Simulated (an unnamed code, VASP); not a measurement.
# AlTe (Al2Te2 bilayer, AB): VASP beside the unnamed code

Aim: how closely do two programs agree when they are given the same cell, functional and k mesh? Of the first pair: The structure shown is the start of the unnamed-code relaxation below; VASP solves that cell, so the two are compared at the walk's first step.

Main program and level: unnamed code; plane waves, with VASP 6.6.1 beside it; PBE with D3(BJ).

## 1. The structure

The cell holds 8 atoms: 4 Te and 4 Al. Its edges and angles: a = 4.087 Å, b = 4.087 Å, c = 56.394 Å, α = 90.0°, β = 90.0°, γ = 120.0°. Vacuum lies along c.

## 2. The unnamed code: relaxation, PBE with D3(BJ)

The unnamed code runs on its default PAW (the set named soft_2) files.

The two programs are compared at the cell with which this relaxation starts, whose forces are those of its first step.

File input.yaml:

```yaml
crystal:
  lattice:
    - [4.0872, 0.0, 0.0]
    - [-2.0436, 3.5396190303, 0.0]
    - [0.0, 0.0, 56.3936775832]
  atoms:
    - { symbol: Te, position: [0.3333333333, 0.6666666667, 0.387454781] }
    - { symbol: Al, position: [0.0, 0.0, 0.407641785] }
    - { symbol: Al, position: [0.0, 0.0, 0.450554397] }
    - { symbol: Te, position: [0.3333333333, 0.6666666667, 0.470741401] }
    - { symbol: Te, position: [0.6666666667, 0.3333333333, 0.529258599] }
    - { symbol: Al, position: [0.3333333333, 0.6666666667, 0.549445603] }
    - { symbol: Al, position: [0.3333333333, 0.6666666667, 0.592358215] }
    - { symbol: Te, position: [0.6666666667, 0.3333333333, 0.612545219] }
  periodic: [true, true, false]
kpoints:
  mp_grid: { grid: [12, 12, 1] }
hamiltonian:
  xc: pbe
  dispersion: d3bj
scf:
  occupations: { method: fermi_dirac, width: 0.05 }
  convergence: { dr2_threshold: 1.0e-09 }
relax:
  f_tol: 0.004
  max_steps: 90
  cell: {}
output:
  write_potential: true
  write_density: true
  volumetric_format: npy
```

Run with:

```bash
$ dft run input.yaml --threads 4 --pin off --max-ram 16384MiB --backend cpu --events-out ev --progress --plain --runs-dir out
```

Numbers of over 12 decimals in the logs are rounded to 6 here.

The log of the run:

```text
Warning: relax.cell: scf.convergence.dr2_threshold = 1e-9 eV is looser than the 1.55338900199e-10 eV advised for a relaxation that steers and ends on the stress (1e-10 eV for each atom of the cell: 8, times the square of relax.cell.stress_2d_tol = 0.05 N/m over 22.7 Å (the atoms' height at the walk's start and 5 Å past either face), 2.203e-2 GPa, over a crystal's default 0.05). What an SCF threshold leaves in a stress goes as its square root, and in the free energy as the threshold itself, and one threshold admits the most on a small cell: [figures from the program's tests cut] Set scf.convergence.dr2_threshold to 1.55338900199e-10 eV or tighter. [rest of the remark cut]
Engine: dft, aarch64-unknown-linux-gnu
Pseudopotentials: kind: paw
Pseudopotential: Te, paw, valence charge 16, recommended cutoff 420 eV (normal), Te.paw
Pseudopotential: Al, paw, valence charge 3, recommended cutoff 420 eV (normal), Al.paw
Functional definition: PBE
  parameter kappa = 0.804
  parameter beta = 0.066725
  exchange = pbe_x(kappa = kappa, mu = beta*pi^2/3)
  correlation = pbe_c(beta = beta)
Crystal: 8 atoms, lattice volume = 815.855 Å³
Basis set: ecut = 420 eV, 15873 PW (Γ), exchange–correlation on 60×60×768 points (8 copies of the dense FFT grid, shifted against one another)
Bands: 46, of which v1, the nominal top of the filled ones, is band 38 counted from 1 (37 counted from 0)
Symmetry: 6 space group operations
Space group: P3m1 (ITA 156), of the structure as read, at distance tolerance 9.3e-5 Å
k-points: 19 of 144 (time reversal used)
Non-local potential: Te, projectors of the file, l = 0: 2, l = 1: 2, l = 2: 2, l = 3: 2
Non-local potential: Al, projectors of the file, l = 0: 2, l = 1: 2, l = 2: 1
PAW form: soft (Blöchl's): semilocal exchange-correlation on the pseudo side does not see the compensation charge
PAW one-centre angular grid: Te, 590 points (default); XC on 64 Gauss nodes
PAW one-centre angular grid: Al, 110 points (default); XC on 64 Gauss nodes
Initial density: superposition of atomic densities (neutral atoms: chi_scale 0, normalization atom), corrected by the library's trained network
Initial wavefunctions: pseudopotential atomic-orbital guess
Functional: x = pbe(κ = 0.804, μ = 0.219515), c = pbe(β = 0.066725)
SCF iter   1: F=—  HF=-30074.606370 eV  |F-HF|=—  |Δ(HF+E_count)|=         —  Δρ=9.55e-4  dr2=1.68e-2  ethr=1.77e-3  ⟨swp⟩=15.7  Hψ=5502  notcnv=0  defer=2
preconditioner: auto → Resta (q_TF=auto, 1.837 Å⁻¹)  ε∞=2.0  [insulator: Δε(μ)=0.878 eV  Ē_g=7.949 eV  σ=0.050 eV  W_gap=1.00  n_scr=86 (ndim 8)  ℏωp=7.8 eV  f_vac=0.700  D(μ)=0.00/eV (n_scr^D=0)  ε∞_Penn≈2.0  vacuum switching on, ρ_ref=4.6e-3 e/Å³]
SCF iter   2: F=—  HF=-30074.602603 eV  |F-HF|=—  |Δ(HF+E_count)|=   3.77e-3  Δρ=4.77e-4  dr2=3.51e-3  ethr=2.22e-5  ⟨swp⟩=3.4  Hψ=2178  notcnv=0  defer=28
SCF iter   3: F=—  HF=-30074.602992 eV  |F-HF|=—  |Δ(HF+E_count)|=   3.89e-4  Δρ=2.05e-4  dr2=1.57e-3  ethr=4.62e-6  ⟨swp⟩=4.0  Hψ=1896  notcnv=0  defer=30
SCF iter   4: F=—  HF=-30074.603305 eV  |F-HF|=—  |Δ(HF+E_count)|=   3.14e-4  Δρ=8.03e-5  dr2=3.65e-4  ethr=2.07e-6  ⟨swp⟩=2.5  Hψ=1089  notcnv=0  defer=28
SCF iter   5: F=—  HF=-30074.603316 eV  |F-HF|=—  |Δ(HF+E_count)|=   1.08e-5  Δρ=3.97e-5  dr2=3.29e-5  ethr=4.80e-7  ⟨swp⟩=3.0  Hψ=1275  notcnv=0  defer=30
SCF iter   6: F=—  HF=-30074.603400 eV  |F-HF|=—  |Δ(HF+E_count)|=   8.42e-5  Δρ=1.87e-5  dr2=7.78e-6  ethr=4.33e-8  ⟨swp⟩=3.5  Hψ=1708  notcnv=0  defer=30
SCF iter   7: F=—  HF=-30074.603411 eV  |F-HF|=—  |Δ(HF+E_count)|=   1.08e-5  Δρ=9.80e-6  dr2=8.41e-6  ethr=1.02e-8  ⟨swp⟩=2.8  Hψ=1328  notcnv=0  defer=30
SCF iter   8: F=—  HF=-30074.603412 eV  |F-HF|=—  |Δ(HF+E_count)|=   5.20e-7  Δρ=3.65e-6  dr2=1.30e-7  ethr=1.02e-8  ⟨swp⟩=2.5  Hψ=1105  notcnv=0  defer=30
SCF iter   9: F=—  HF=-30074.603492 eV  |F-HF|=—  |Δ(HF+E_count)|=   8.00e-5  Δρ=1.10e-6  dr2=2.45e-8  ethr=1.71e-10  ⟨swp⟩=3.1  Hψ=1955  notcnv=0  defer=32
SCF iter  10: F=—  HF=-30074.603492 eV  |F-HF|=—  |Δ(HF+E_count)|=   1.65e-8  Δρ=4.98e-7  dr2=6.59e-9  ethr=3.22e-11  ⟨swp⟩=4.1  Hψ=2123  notcnv=0  defer=32
SCF iter  11: F=—  HF=-30074.603492 eV  |F-HF|=—  |Δ(HF+E_count)|=   4.76e-9  Δρ=2.32e-7  dr2=1.14e-9  ethr=8.67e-12  ⟨swp⟩=3.0  Hψ=1391  notcnv=0  defer=32
SCF iter  12: F=-30074.603492 eV  HF=-30074.603492 eV  |F-HF|=8.48e-10  |Δ(HF+E_count)|=   2.16e-9  Δρ=7.89e-8  dr2=1.45e-10  ethr=1.32e-12  ⟨swp⟩=11.2  Hψ=5495  notcnv=0
[...]
Initial wavefunctions: pseudopotential atomic-orbital guess (no wavefunctions were taken with the density)
iter 1 solved again at ethr=5.76e-7 eV; its pass at ethr=3.10e-3 eV (dr2=4.38e-4 eV) is discarded
SCF iter   1: F=—  HF=-30074.983137 eV  |F-HF|=—  |Δ(HF+E_count)|=         —  Δρ=5.30e-6  dr2=3.79e-8  ethr=5.76e-7  ⟨swp⟩=5.7  Hψ=8605  notcnv=0
eigensolver tolerance schedule: the retry pair's looser diagonalisation over-reported the residual by 11547.23 of it (diagonalisation noise at an unbounded share of the residual, at the tolerance the schedule requests for it); recorded, not acted on — ethr = c·dr2/N_el stays at c = 1.0e-1
SCF iter   2: F=—  HF=-30074.983317 eV  |F-HF|=—  |Δ(HF+E_count)|=   1.80e-4  Δρ=2.52e-6  dr2=1.42e-8  ethr=4.99e-11  ⟨swp⟩=6.3  Hψ=3278  notcnv=0
SCF iter   3: F=—  HF=-30074.983318 eV  |F-HF|=—  |Δ(HF+E_count)|=   5.61e-8  Δρ=9.19e-7  dr2=7.59e-9  ethr=1.87e-11  ⟨swp⟩=3.2  Hψ=1918  notcnv=0
SCF iter   4: F=-30074.983318 eV  HF=-30074.983318 eV  |F-HF|=4.00e-10  |Δ(HF+E_count)|=   6.25e-9  Δρ=2.81e-7  dr2=7.37e-10  ethr=1.32e-12  ⟨swp⟩=16.4  Hψ=7502  notcnv=0
SCF 9 converged in 4 iterations: F = -30074.983318 eV  dr2 = 7.37e-10
relax step   9: F+E_penalty+E_count = -30074.98331754 eV  Δ(F+E_penalty+E_count) = +4.851e-4 eV  max|allowed force component| = 7.522e-4 eV/Å  Δτ_max = 0.0000 Å  P = -0.006 N/m  Ω = 806.153 Å³  fix = [c, alpha, beta]  reactions: c -0.000 N/m  stress off target by 6.10e-3 N/m on what of the cell is left free  SCF on the basis re-selected at this cell (its energy is not comparable with the rows above)  (4 SCF iters)
basis re-selected at this cell: Δ(F+E_penalty+E_count) = +4.851e-4 eV, ΔP = -0.004 N/m vs the last step (what re-selecting the basis moved, of the pressure what is left beyond the Pulay correction that the steps carried, after the strain that the cell walked since its last selection, with what the two solves' SCF thresholds leave and, on support functions, any second-order correction that the steps lacked; it is no m [...]
WARN: The input density's exchange-correlation potential varies sharply where the density is thin. Do not read a vacuum level from v_tot or v_xc, or from such a field of the output density. On a cell that repeats whose density bears no net charge and no dipole along the vacuum's axis use v_es (v_loc + v_h of the components); under efield.dipole_correction with no amplitude use v_es + v_field, which holds any external [...]
SCF converged after 4 iterations
Free energy (F): -30074.983318 eV
Harris-Foulkes:  -30074.983318 eV  (|F-HF|=4.00e-10)
Internal energy: -30074.983317 eV  (E = F + TS)
E sigma→0 (E₀):  -30074.983317 eV
Entropy (-TS):   -0.000000 eV (-0.000 meV/atom)
Fermi energy:    -4.278986 eV
--- Per-component energies (eV) ---
  E_band       = -2000.104718
  E_kinetic    = 809.135318
  E_local      = -314628.413263  (includes V_loc(G=0)·N_el)
  E_nonlocal   = -1197.054161
  E_hartree    = 157540.859634
  E_xc         = -652.905568
  E_vxc        = -528.029427  (∫ρ·V_xc dr)
  E_paw        = -20520.552026  (= ΣΔE_a)
  E_vpaw       = -1537.458994  (= ΣTr[D̂ρ^β])
  E_aug_tail   = -0.000733  (compensation charges beyond the density's cutoff)
  E_ewald      = 148576.122808
  E_disp       = -2.175326  (pairwise vdW)
  E_smearing   = -0.000000  (= −TS)
  E_closure    = 0.000000  (closes the sum)
  Σ components = -30074.983318   (vs F -30074.983318, Δ=0.00e0)
--- Forces (eV/Å), atoms counted from 1 ---
  atom   1  Te    -0.00000000    -0.00000000     0.00031892
  atom   2  Al     0.00000000    -0.00000000    -0.00056482
  atom   3  Al     0.00000000    -0.00000000     0.00075237
  atom   4  Te    -0.00000000    -0.00000000    -0.00062149
  atom   5  Te    -0.00000000     0.00000000     0.00052154
  atom   6  Al     0.00000000    -0.00000000    -0.00066243
  atom   7  Al     0.00000000    -0.00000000     0.00056983
  atom   8  Te    -0.00000000    -0.00000000    -0.00031258
  max |Σ_I F_I| component: 1.34e-6 eV/Å
--- 2D stress c σ (N/m, compression-positive) ---
       -0.006097      -0.000000      -0.000000
       -0.000000      -0.006097      -0.000000
       -0.000000      -0.000000      -0.000000
  P = ½ c Tr σ = -0.0061 N/m
--- Band table (eV; the first three rows and the last of 19) ---
  k-point 0: bands = [... 34 lower, -5.6961, -5.6413, -5.6413, -4.9967, -2.7635, -2.4692, -2.4394, -2.3711, ... 4 higher]
  k-point 1: bands = [... 34 lower, -5.8063, -5.7427, -5.6035, -4.9728, -2.3218, -2.1901, -2.1139, -2.0755, ... 4 higher]
  k-point 2: bands = [... 34 lower, -6.0739, -5.9948, -5.5650, -5.0672, -2.5875, -2.5159, -2.0112, -1.9333, ... 4 higher]
  k-point 18: bands = [... 34 lower, -6.7965, -6.6945, -6.5829, -6.4387, -3.5296, -3.4420, -2.1559, -2.1480, ... 4 higher]
  the weakly bound empty levels are not read free of the cell's end (no_gap_told)
--- Relaxed structure (8 steps of the walk, 8 accepted, 1 SCFs on fresh bases) ---
  F+E_penalty+E_count = -30074.98331754 eV   max|allowed force component| = 7.522e-4 eV/Å   (the final SCF, on the basis selected at the relaxed cell)
  cell:  # Å, volume = 806.1530 Å³
    - [4.062826, 0.0, 0]
    - [-2.031413, 3.518511, 0]
    - [0, 0, 56.3936775832]
  atoms:
    - { symbol: Te, position: [0.333333, 0.666667, 0.378979] }
    - { symbol: Al, position: [-2.876177918474182e-17, -2.3129646347434483e-17, 0.401842] }
    - { symbol: Al, position: [-2.4733152061123777e-17, -2.312964634743448e-17, 0.447033] }
    - { symbol: Te, position: [0.333333, 0.666667, 0.469863] }
    - { symbol: Te, position: [0.666667, 0.333333, 0.530119] }
    - { symbol: Al, position: [0.333333, 0.666667, 0.552975] }
    - { symbol: Al, position: [0.333333, 0.666667, 0.598162] }
    - { symbol: Te, position: [0.666667, 0.333333, 0.621027] }
```

It took 3.5 min on 4 threads of Arm Neoverse V1, shared host; peak memory 1.5 GiB.

The column dr2 measures how far the density is from self-consistency, as an energy; F and HF (Harris–Foulkes) agree once it is small.

(Continued in part 2 of 2.)

[Lines on the potential files, build, host, timing and source positions are cut from VASP's logs without a mark.]

[Logs are printed without paths, hosts, clocks, repeated set-up lines and the standing remarks that a program may print on its own settings, such as how far it seeks lower states.]

[Hosts, paths, dates, database ids (printed as entryN), source tags and the programs' standing remarks are cut or masked in the printed files.]

[VASP runs that did not converge can be left out without a line of their own.]
